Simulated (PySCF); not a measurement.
Gas-phase reaction: i-Si4H10 ⇌ 3 SiH3 + SiH

Method: PySCF energies plus ideal-gas RRHO corrections (1 bar). † marks an energy on the PBE0/def2-TZVP geometry and frequencies. MP2 and CCSD(T) freeze the core. Open shells (unrestricted): SiH3 (multiplicity 2), SiH (multiplicity 2, electronic degeneracy 4); the rest are closed-shell singlets. Spin-orbit splitting is ignored; it lowers the true energy and changes the entropy of SiH. MP2 isn't extrapolated to the basis-set limit; its ΔH°(298 K) is 771.4 kJ in def2-SVP and 813.3 kJ in def2-TZVPP. CCSD(T) isn't extrapolated to the basis-set limit. The harmonic model lacks anharmonicity and excited electronic states, which grow with temperature; levels with a mode under 35 cm⁻¹ are left out. Internal rotation in i-Si4H10 is treated as a harmonic vibration of one conformer, which makes the entropy rough.

| level | ΔE electronic, kJ | ΔH°(298 K), kJ | ΔS°(298 K), J/K | ΔG°(600 K), kJ |
|---|---|---|---|---|
| CCSD(T)/def2-SVP† | 783 | 753 | 441 | 491 |
| M06-2X/def2-TZVP† | 815 | 785 | 441 | 523 |
| MP2/def2-TZVPP† | 843 | 813 | 441 | 551 |
| PBE/def2-TZVP† | 827 | 798 | 441 | 536 |
| r2SCAN/def2-TZVP† | 828 | 798 | 441 | 536 |
| LDA/def2-TZVP† | 951 | 922 | 441 | 659 |
ΔH° is lowest at CCSD(T)/def2-SVP† and highest at LDA/def2-TZVP†. No reference value is set beside these.
